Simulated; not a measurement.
# S on Pt(110): change of the work function, part 3 of 4

Aim: the work function of Pt(110) at several coverages of S (hollow site), and the dipole that each adsorbate carries.

Plane-wave DFT, PBE, built-in PAW (the session's first sound run).

So far, work function, upper face (eV): step 2 (the clean slab) 5.32; step 3 (21 atoms, coverage 0.25 ML, cell 2x2) 5.31.

### 4. Adsorbate added, k-mesh 4×6×1, coverage 0.5 ML

System of this step: Pt10S (S/Pt(110)). The cell holds 22 atoms: 20 Pt and 2 S. Cell: a = 7.840 Å, b = 5.544 Å, c = 24.366 Å, α = 90.0°, β = 90.0°, γ = 90.0°. Vacuum lies along c.

Another coverage, to see how the dipoles act on each other as their distance changes.

input.yaml

```yaml
crystal:
  lattice:
    - [7.84, 0.0, 0.0]
    - [0.0, 5.5437171646, 0.0]
    - [0.0, 0.0, 24.3663193542]
  atoms:
    - { symbol: Pt, position: [0.0, 0.0, 0.3693623099] }
    - { symbol: Pt, position: [0.25, 0.25, 0.4262412038] }
    - { symbol: Pt, position: [0.0, 0.0, 0.4846759346] }
    - { symbol: Pt, position: [0.25, 0.25, 0.5473695443] }
    - { symbol: Pt, position: [0.0, 0.0, 0.5977790693] }
    - { symbol: Pt, position: [0.0, 0.5, 0.3693623099] }
    - { symbol: Pt, position: [0.25, 0.75, 0.4262412038] }
    - { symbol: Pt, position: [0.0, 0.5, 0.4846759346] }
    - { symbol: Pt, position: [0.25, 0.75, 0.5473695443] }
    - { symbol: Pt, position: [0.0, 0.5, 0.5977790693] }
    - { symbol: Pt, position: [0.5, 0.0, 0.3693623099] }
    - { symbol: Pt, position: [0.75, 0.25, 0.4262412038] }
    - { symbol: Pt, position: [0.5, 0.0, 0.4846759346] }
    - { symbol: Pt, position: [0.75, 0.25, 0.5473695443] }
    - { symbol: Pt, position: [0.5, 0.0, 0.5977790693] }
    - { symbol: Pt, position: [0.5, 0.5, 0.3693623099] }
    - { symbol: Pt, position: [0.75, 0.75, 0.4262412038] }
    - { symbol: Pt, position: [0.5, 0.5, 0.4846759346] }
    - { symbol: Pt, position: [0.75, 0.75, 0.5473695443] }
    - { symbol: Pt, position: [0.5, 0.5, 0.5977790693] }
    - { symbol: S, position: [0.25, 0.25, 0.6306376901] }
    - { symbol: S, position: [0.75, 0.75, 0.6306376901] }
kpoints:
  mp_grid: { grid: [4, 6, 1] }
hamiltonian:
  xc: pbe
scf:
  occupations: { method: fermi_dirac, width: 0.1 }
  convergence: { dr2_threshold: 1.0e-08 }
efield:
  axis: 3
  dipole_correction: true
  ramp_position: 0.97
  ramp_width: 0.06
relax:
  f_tol: 0.02
  max_steps: 60
  constraints: [{ sites: [0, 1, 5, 6, 10, 11, 15, 16] }]
output:
  bader: true
  dos: { projected: true, e_range: [-8, 4] }
  write_potential: true
  write_density: true
  volumetric_format: npy
```

Started as:

```bash
$ dft run input.yaml --threads 4 --pin off --max-ram 12288MiB --backend cpu --events-out ev --progress --plain --runs-dir out
```

Numbers of over 12 decimals in the logs are rounded to 6 here.

Log:

```text
[...]
Crystal: 22 atoms, lattice volume = 1059.027 Å³
Basis set: ecut = 420 eV, 20661 PW (Γ), exchange–correlation on 108×80×360 points (8 copies of the dense FFT grid, shifted against one another)
Bands: 224, of which v1, the nominal top of the filled ones, is band 186 counted from 1 (185 counted from 0)
Symmetry: 8 space group operations
[...]
k-points: 12 of 24
[...]
SCF iter   1: F=—  HF=-252256.289121 eV  |F-HF|=—  |Δ(HF+E_count)|=         —  Δρ=1.04e-2  dr2=1.64e1  ethr=1.77e-3  p=-0.021 e·Å  D=-3.51e-3 V/Å  ΔV_dip=0.09 eV  dr2_dipole=5.65e0  V_vac-E_F(+/−)=4.98/4.90 eV  ⟨swp⟩=8.2  Hψ=12129  notcnv=0  defer=116
[...]
SCF iter  12: F=-252256.002104 eV  HF=-252256.002104 eV  |F-HF|=1.45e-8  |Δ(HF+E_count)|=   1.01e-7  Δρ=3.33e-7  dr2=3.35e-9  ethr=2.69e-12  p=0.090 e·Å  D=1.54e-2 V/Å  ΔV_dip=-0.37 eV  dr2_dipole=3.15e-11  V_vac-E_F(+/−)=4.88/5.26 eV  ⟨swp⟩=18.7  Hψ=20403  notcnv=0
SCF 1 converged in 12 iterations: F = -252256.002104 eV  dr2 = 3.35e-9
[...]
relax step   1: F+E_penalty+E_count = -252256.00210371 eV  Δ(F+E_penalty+E_count) = +0.000e0 eV  max|allowed force component| = 6.303e0 eV/Å  Δτ_max = 0.0000 Å  (12 SCF iters, accepted)
[...]
SCF iter  12: F=-252257.759355 eV  HF=-252257.759355 eV  |F-HF|=9.58e-9  |Δ(HF+E_count)|=   3.37e-8  Δρ=2.52e-7  dr2=1.01e-9  ethr=2.69e-12  p=0.061 e·Å  D=1.05e-2 V/Å  ΔV_dip=-0.26 eV  dr2_dipole=1.09e-11  V_vac-E_F(+/−)=5.08/5.33 eV  ⟨swp⟩=15.3  Hψ=19519  notcnv=0
SCF 2 converged in 12 iterations: F = -252257.759355 eV  dr2 = 1.01e-9
relax step   2: F+E_penalty+E_count = -252257.75935495 eV  Δ(F+E_penalty+E_count) = -1.757e0 eV  max|allowed force component| = 2.959e-1 eV/Å  Δτ_max = 0.1947 Å  (12 SCF iters, accepted)
SCF iter   1: F=—  HF=-252257.824438 eV  |F-HF|=—  |Δ(HF+E_count)|=         —  Δρ=4.12e-3  dr2=1.69e-1  ethr=1.52e-3  p=0.061 e·Å  D=1.05e-2 V/Å  ΔV_dip=-0.26 eV  dr2_dipole=3.72e-2  V_vac-E_F(+/−)=5.09/5.35 eV  ⟨swp⟩=3.9  Hψ=5583  notcnv=0  defer=190
[...]
SCF iter  10: F=-252257.805146 eV  HF=-252257.805146 eV  |F-HF|=1.33e-8  |Δ(HF+E_count)|=   4.02e-8  Δρ=3.44e-7  dr2=2.77e-9  ethr=2.69e-12  p=0.073 e·Å  D=1.26e-2 V/Å  ΔV_dip=-0.31 eV  dr2_dipole=6.64e-10  V_vac-E_F(+/−)=5.07/5.38 eV  ⟨swp⟩=14.8  Hψ=19862  notcnv=0
SCF 3 converged in 10 iterations: F = -252257.805146 eV  dr2 = 2.77e-9
relax step   3: F+E_penalty+E_count = -252257.80514649 eV  Δ(F+E_penalty+E_count) = -4.579e-2 eV  max|allowed force component| = 2.359e-2 eV/Å  Δτ_max = 0.0763 Å  (10 SCF iters, accepted)
SCF iter   1: F=—  HF=-252257.804517 eV  |F-HF|=—  |Δ(HF+E_count)|=         —  Δρ=4.56e-4  dr2=1.12e-3  ethr=6.20e-6  p=0.073 e·Å  D=1.26e-2 V/Å  ΔV_dip=-0.31 eV  dr2_dipole=1.75e-5  V_vac-E_F(+/−)=5.07/5.38 eV  ⟨swp⟩=2.2  Hψ=4727  notcnv=0  defer=184
[...]
SCF iter   8: F=-252257.805548 eV  HF=-252257.805548 eV  |F-HF|=1.48e-8  |Δ(HF+E_count)|=   4.92e-8  Δρ=3.37e-7  dr2=2.58e-9  ethr=2.69e-12  p=0.073 e·Å  D=1.25e-2 V/Å  ΔV_dip=-0.30 eV  dr2_dipole=2.92e-11  V_vac-E_F(+/−)=5.07/5.38 eV  ⟨swp⟩=12.1  Hψ=18726  notcnv=0
SCF 4 converged in 8 iterations: F = -252257.805548 eV  dr2 = 2.58e-9
relax step   4: F+E_penalty+E_count = -252257.80554805 eV  Δ(F+E_penalty+E_count) = -4.016e-4 eV  max|allowed force component| = 2.024e-3 eV/Å  Δτ_max = 0.0071 Å  (8 SCF iters, accepted)
[...]
SCF converged after 8 iterations
Free energy (F): -252257.805548 eV
[...]
Internal energy: -252256.720893 eV  (E = F + TS)
E sigma→0 (E₀):  -252257.263220 eV
Entropy (-TS):   -1.084655 eV (-49.303 meV/atom)
Fermi energy:    3.319633 eV
Dipole field:    D = 0.012454 V/Å  (p = 0.072885 e·Å, saw-weighted, corrected)
Work function:   Φ+ = 5.0733 eV   Φ− = 5.3768 eV
[...]
--- Forces (eV/Å), atoms counted from 1 ---
  atom   1  Pt    -0.00000000     0.00000000     0.56635720
  atom   2  Pt     0.00000000     0.00000000    -0.55881508
  atom   3  Pt    -0.00000000    -0.00000000    -0.00202432
  atom   4  Pt    -0.00000000    -0.00000000     0.00099070
  atom   5  Pt     0.00000000     0.00000000     0.00166837
  atom   6  Pt    -0.00000000     0.00000000     0.56635720
  atom   7  Pt     0.00000000     0.00000000    -0.57456442
  atom   8  Pt    -0.00000000     0.00000000    -0.00202432
  atom   9  Pt    -0.00000000    -0.00000000     0.00187638
  atom  10  Pt     0.00000000    -0.00000000     0.00166837
  atom  11  Pt    -0.00000000     0.00000000     0.56635720
  atom  12  Pt     0.00000000     0.00000000    -0.57456442
  atom  13  Pt     0.00000000     0.00000000    -0.00202432
  atom  14  Pt    -0.00000000    -0.00000000     0.00187638
  atom  15  Pt     0.00000000    -0.00000000     0.00166837
  atom  16  Pt    -0.00000000    -0.00000000     0.56635720
  atom  17  Pt     0.00000000     0.00000000    -0.55881508
  atom  18  Pt    -0.00000000    -0.00000000    -0.00202432
  atom  19  Pt     0.00000000    -0.00000000     0.00099070
  atom  20  Pt     0.00000000     0.00000000     0.00166837
  atom  21  S     -0.00000000     0.00000000    -0.00149399
  atom  22  S      0.00000000     0.00000000    -0.00149399
  max |Σ_I F_I| component: 7.82e-6 eV/Å
--- Band table (eV; the first three rows and the last of 12) ---
  k-point 0: bands = [... 182 lower, 3.2937, 3.3524, 3.3991, 3.4462, 3.4468, 3.4891, 3.4921, 3.5438, ... 34 higher]
  k-point 1: bands = [... 182 lower, 3.2418, 3.2535, 3.2672, 3.3068, 3.3487, 3.4037, 3.4769, 3.5732, ... 34 higher]
  k-point 2: bands = [... 182 lower, 2.9032, 2.9633, 3.0214, 3.0389, 3.2723, 3.3633, 3.4804, 3.5734, ... 34 higher]
  k-point 11: bands = [... 182 lower, 3.0276, 3.0276, 3.1102, 3.1102, 3.1207, 3.1207, 3.3937, 3.3937, ... 34 higher]
--- Relaxed structure (4 steps of the walk, 4 accepted, 0 SCFs on fresh bases) ---
  F+E_penalty+E_count = -252257.80554805 eV   max|allowed force component| = 2.024e-3 eV/Å
  atoms:
    - { symbol: Pt, position: [0.0, 0.0, 0.3693623099] }
    - { symbol: Pt, position: [0.25, 0.25, 0.4262412038] }
    - { symbol: Pt, position: [0, 0, 0.485740] }
    - { symbol: Pt, position: [0.25, 0.25, 0.544205] }
    - { symbol: Pt, position: [0, 0, 0.607149] }
    - { symbol: Pt, position: [0.0, 0.5, 0.3693623099] }
    - { symbol: Pt, position: [0.25, 0.75, 0.4262412038] }
    - { symbol: Pt, position: [0, 0.5, 0.485740] }
    - { symbol: Pt, position: [0.25, 0.75, 0.547021] }
    - { symbol: Pt, position: [0, 0.5, 0.607149] }
    - { symbol: Pt, position: [0.5, 0.0, 0.3693623099] }
    - { symbol: Pt, position: [0.75, 0.25, 0.4262412038] }
    - { symbol: Pt, position: [0.5, 0, 0.485740] }
    - { symbol: Pt, position: [0.75, 0.25, 0.547021] }
    - { symbol: Pt, position: [0.5, 0, 0.607149] }
    - { symbol: Pt, position: [0.5, 0.5, 0.3693623099] }
    - { symbol: Pt, position: [0.75, 0.75, 0.4262412038] }
    - { symbol: Pt, position: [0.5, 0.5, 0.485740] }
    - { symbol: Pt, position: [0.75, 0.75, 0.544205] }
    - { symbol: Pt, position: [0.5, 0.5, 0.607149] }
    - { symbol: S, position: [0.25, 0.25, 0.639217] }
    - { symbol: S, position: [0.75, 0.75, 0.639217] }
--- Bader charges: 22 sites ---
  site symbol  charge [e]  shift [e]
     0     Pt     -0.0380     0.0000
     1     Pt      0.0105     0.0000
     2     Pt      0.0191     0.0000
     3     Pt      0.0382     0.0024
     4     Pt      0.0599     0.0012
     5     Pt     -0.0380     0.0000
     6     Pt      0.0255     0.0000
     7     Pt      0.0191     0.0000
     8     Pt     -0.0035     0.0000
     9     Pt      0.0598     0.0012
    10     Pt     -0.0380     0.0000
    11     Pt      0.0255     0.0000
    12     Pt      0.0191     0.0000
    13     Pt     -0.0035     0.0000
    14     Pt      0.0598     0.0012
    15     Pt     -0.0380     0.0000
    16     Pt      0.0105     0.0000
    17     Pt      0.0191     0.0000
    18     Pt      0.0382     0.0024
    19     Pt      0.0599     0.0012
    20      S     -0.1525     0.0048
    21      S     -0.1525     0.0048
  estimated error of the sums over rays = 4.2e-4 e
```

The job ended after 8 min (4 threads of Arm Neoverse V1, shared host; peak memory 5.8 GiB; 31 min of CPU time).

Step by step:

```tsv
step	energy less that of the first step (eV)	largest force component (eV/Å)
1	0.0000	6.3034
2	-1.7573	0.2959
3	-1.8030	0.0236
4	-1.8034	0.0020
```

Forces are held to the 8 operations that the run works with; a distortion that breaks them can't arise in this run.

The atoms that moved most (Å):

```tsv
atom	dx	dy	dz	length
Pt5	0.000	0.000	0.228	0.228
Pt10	0.000	0.000	0.228	0.228
Pt15	0.000	0.000	0.228	0.228
Pt20	0.000	0.000	0.228	0.228
S21	0.000	0.000	0.209	0.209
S22	0.000	0.000	0.209	0.209
Pt19	0.000	0.000	-0.077	0.077
Pt4	0.000	0.000	-0.077	0.077
```

Final coordinates:

```
Pt S
1.0
     7.84000    0.00000    0.00000
     0.00000    5.54372    0.00000
     0.00000    0.00000   24.36632
Pt S
20 2
Direct
  0.00000 0.00000 0.36936
  0.25000 0.25000 0.42624
  0.00000 0.00000 0.48574
  0.25000 0.25000 0.54420
  0.00000 0.00000 0.60715
  0.00000 0.50000 0.36936
  0.25000 0.75000 0.42624
  0.00000 0.50000 0.48574
  0.25000 0.75000 0.54702
  0.00000 0.50000 0.60715
  0.50000 0.00000 0.36936
  0.75000 0.25000 0.42624
  0.50000 0.00000 0.48574
  0.75000 0.25000 0.54702
  0.50000 0.00000 0.60715
  0.50000 0.50000 0.36936
  0.75000 0.75000 0.42624
  0.50000 0.50000 0.48574
  0.75000 0.75000 0.54420
  0.50000 0.50000 0.60715
  0.25000 0.25000 0.63922
  0.75000 0.75000 0.63922
```

This step gave:

```
energy at zero smearing        : -252257.2632 eV
work function, upper face      : 5.073 eV
work function, lower face      : 5.377 eV
dipole along the normal        : 0.07288 e·Å
step between the vacuum levels : -0.3034 eV
```

The density of states has structure finer than the step of the table below, so its rows give means over 0.25 eV, whole bins alone (the curve runs from -8 to 1.98 eV). Peaks (eV: height): -4.420: 81.1, -3.850: 54.7, -3.790: 64.5, -3.280: 54.3, -2.890: 55.2, -2.800: 60.6, -2.710: 63.8.

Density of states against energy, zero at the Fermi level; means over each step:

```tsv
energy (eV)	density of states (states/eV a cell)
-7.75	3.65
-7.50	4.78
-7.25	4.07
-7.00	8.62
-6.75	9.16
-6.50	11.5
-6.25	22.0
-6.00	19.4
-5.75	20.3
-5.50	26.5
-5.25	22.1
-5.00	24.8
-4.75	24.4
-4.50	31.5
-4.25	26.7
-4.00	34.0
-3.75	42.0
-3.50	32.6
-3.25	31.2
-3.00	37.8
-2.75	37.1
-2.50	35.0
-2.25	27.4
-2.00	34.9
-1.75	34.3
-1.50	34.0
-1.25	30.0
-1.00	33.9
-0.75	32.2
-0.50	40.9
-0.25	38.0
0.00	35.2
0.25	25.6
0.50	11.8
0.75	5.79
1.00	5.69
1.25	7.59
1.50	4.55
1.75	10.3
```

Projected DOS per atom over height of the atomic layer and energy from the Fermi level. Layers: Pt4 Pt4 Pt4 Pt4 Pt4 S2 from below.

Ten even steps from '0' (0.03 states/eV) to '9' (2.78 states/eV), each cell a mean:
```
000112
000001
000000
222222
866431
955550
744660
744461
745471
643461
756471
555560
566662
574541
254433
254522
256423
134413
022313
011213
000001
000001
```
Columns: height of the atomic layer (Å) from 9 to 15.6 (not evenly spaced); rows upwards: energy from the Fermi level (eV) from -7.96 to 1.95.

The relaxation took 4 steps and lowered the energy by 1.8 eV; the largest force on the free atoms ends at 0.0020 eV/Å.

The covered face has 5.07 eV, -0.25 eV against the clean one; the bare back face has moved by +0.08 eV, a measure of how thin the slab is.

### 5. The covered slab, k-mesh 8×11×1, coverage 1 ML

System of this step: Pt5S (S/Pt(110)). The cell holds 6 atoms: 5 Pt and 1 S. Cell: a = 3.920 Å, b = 2.772 Å, c = 24.366 Å, α = 90.0°, β = 90.0°, γ = 90.0°. Vacuum lies along c.

Another coverage, to see how the dipoles act on each other as their distance changes.

input.yaml, the sections that differ from step 4:

```yaml
crystal:
  lattice:
    - [3.92, 0.0, 0.0]
    - [0.0, 2.7718585823, 0.0]
    - [0.0, 0.0, 24.3663193542]
  atoms:
    - { symbol: Pt, position: [0.0, 0.0, 0.3693623099] }
    - { symbol: Pt, position: [0.5, 0.5, 0.4262412038] }
    - { symbol: Pt, position: [0.0, 0.0, 0.4846759346] }
    - { symbol: Pt, position: [0.5, 0.5, 0.5473695443] }
    - { symbol: Pt, position: [0.0, 0.0, 0.5977790693] }
    - { symbol: S, position: [0.5, 0.5, 0.6306376901] }
kpoints:
  mp_grid: { grid: [8, 11, 1] }
relax:
  f_tol: 0.02
  max_steps: 60
  constraints: [{ sites: [0, 1] }]
output:
  bader: true
  write_potential: true
  write_density: true
  volumetric_format: npy
# hamiltonian, scf, efield: as in step 4
```

Log:

```text
[...]
Crystal: 6 atoms, lattice volume = 264.757 Å³
Basis set: ecut = 420 eV, 5181 PW (Γ), exchange–correlation on 54×40×360 points (8 copies of the dense FFT grid, shifted against one another)
Bands: 58, of which v1, the nominal top of the filled ones, is band 48 counted from 1 (47 counted from 0)
Symmetry: 4 space group operations
[...]
- { symbol: Pt, position: [0.0, 0.0, 0.611869] }
    - { symbol: S, position: [0.5, 0.5, 0.641963] }
--- Bader charges: 6 sites ---
  site symbol  charge [e]  shift [e]
     0     Pt     -0.0397     0.0000
     1     Pt      0.0140     0.0000
     2     Pt      0.0038     0.0000
     3     Pt      0.0237     0.0022
     4     Pt      0.1176     0.0025
     5      S     -0.1194     0.0047
  estimated error of the sums over rays = 3.5e-4 e
[key lines of the parts left out:]
SCF converged after 6 iterations
Free energy (F): -63515.445195 eV
Fermi energy:    3.924345 eV
Dipole field:    D = 0.032323 V/Å  (p = 0.047293 e·Å, saw-weighted, corrected)
Work function:   Φ+ = 4.6454 eV   Φ− = 5.4330 eV
```

Elapsed: 80 s, on 4 threads; peak memory 0.78 GiB.

Relaxation path:

```tsv
step	energy less that of the first step (eV)	largest force component (eV/Å)
1	0.0000	6.7433
2	-0.9517	0.4220
3	-0.9932	0.1863
4	-0.9946	0.0540
5	-0.9947	0.0273
6	-0.9948	0.0027
```

The run keeps the 4 symmetry operations that it works with, so distortions that break them were not tested.

The atoms that moved most (Å):

```tsv
atom	dx	dy	dz	length
Pt5	0.000	0.000	0.343	0.343
S6	0.000	0.000	0.276	0.276
Pt4	0.000	0.000	-0.055	0.055
Pt3	0.000	0.000	0.007	0.007
```

The relaxed structure:

```cif
data_structure
_symmetry_space_group_name_H-M 'P 1'
_symmetry_Int_Tables_number 1
_cell_length_a 3.9200
_cell_length_b 2.7719
_cell_length_c 24.3663
_cell_angle_alpha 90.000
_cell_angle_beta 90.000
_cell_angle_gamma 90.000
_cell_volume 264.76
loop_
_atom_site_label
_atom_site_type_symbol
_atom_site_fract_x
_atom_site_fract_y
_atom_site_fract_z
_atom_site_occupancy
Pt1 Pt 0.00000 0.00000 0.36936 1
Pt2 Pt 0.50000 0.50000 0.42624 1
Pt3 Pt 0.00000 0.00000 0.48495 1
Pt4 Pt 0.50000 0.50000 0.54511 1
Pt5 Pt 0.00000 0.00000 0.61187 1
S6 S 0.50000 0.50000 0.64196 1
```

Running mean over 1.386 Å of the planar mean; the ramp of the sawtooth is left out. The electron's electrostatic potential energy less the Fermi level by z:

```tsv
z (Å)	electron's electrostatic potential energy less the Fermi level (eV)
3	5.43
4	5.43
5	5.43
6	5.41
7	5.12
8	0.366
9	-10.2
10	-11.8
11	-11.5
12	-11.5
13	-11.2
14	-9.89
15	-15.5
16	-6.62
17	3.36
18	4.59
19	4.64
20	4.65
21	4.65
```

The relaxation took 6 steps and lowered the energy by 0.99 eV; the largest force on the free atoms ends at 0.0027 eV/Å.

The covered face has 4.65 eV, -0.68 eV against the clean one; the bare back face has moved by +0.14 eV, a measure of how thin the slab is.

### 6. Work function against coverage

This step: plane-wave DFT, PBE, built-in PAW; work function against coverage.

The runs are now put side by side.

Numbers from this step:

```
work function of the clean face     : 5.323 eV
largest change of the work function : -0.6774 eV
```

Table of work function of the covered face by coverage:

```tsv
coverage (adsorbates/nm²)	work function of the covered face (eV)
0.00	5.32
2.30	5.31
4.60	5.07
9.20	4.65
```

The dipole per adsorbate comes from the change of the cell's dipole. Coverage, by row:

```tsv
coverage (1/nm²)	coverage (ML)	work function (eV)	change (eV)	dipole per adsorbate, positive end outwards (debye)	mean height of the added atoms over the highest substrate atom (Å)
2.301	0.25	5.308	-0.01501	0.051	0.8227
4.602	0.5	5.073	-0.2495	0.192	0.7814
9.203	1	4.645	-0.6774	0.236	0.7333
```

[end of part 3 of 4]

[Logs are printed without paths, hosts, clocks, repeated set-up lines and the standing remarks that a program may print on its own settings, such as how far it seeks lower states.]

[Hosts, paths, dates, database ids (printed as entryN), source tags and the programs' standing remarks are cut or masked in the printed files.]

[Maps of the electrostatic potential energy from the program leave out the sawtooth potential of an applied field or a dipole correction, so their vacuum need not be flat; planar profiles and work functions include it.]

[The density of states shown here was stored with 400 of the rows of the run's finer table, so its peaks can read low, often by over a quarter, or be missed, and its means over a window can be off by a tenth or more.]
